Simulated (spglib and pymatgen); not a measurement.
Space group I4/mmm (No. 139); a = 3.4385 Å, b = 3.4385 Å, c = 9.3042 Å, α = 90.00°, β = 90.00°, γ = 90.00°

| atom | site | symmetry | x | y | z |
|---|---|---|---|---|---|
| Lu | 2a | 4/mmm | 0.0000 | 0.0000 | 0.0000 |
| Fe | 4d | -4m2 | 0.0000 | 0.5000 | 0.2500 |
| B | 4e | 4mm | 0.0000 | 0.0000 | 0.3937 |

**Question.** How many optical modes are there at Γ, of which symmetry, and which show in IR and Raman spectra?

**Answer.** Point group 4/mmm, 5 atoms in the primitive cell, 15 modes. Γ = A1g + B1g + 2Eg + 3A2u + 3Eu. Acoustic: A2u + Eu. IR active: 2A2u + 2Eu. Raman active: A1g + B1g + 2Eg. Silent: none. (Labels as in phonopy's character tables, standard setting.)

The structure is the DFT-relaxed one (GGA, GGA+U or r2SCAN) of Materials Project entry mp-12061. By spglib and pymatgen, symprec 0.01 Å.
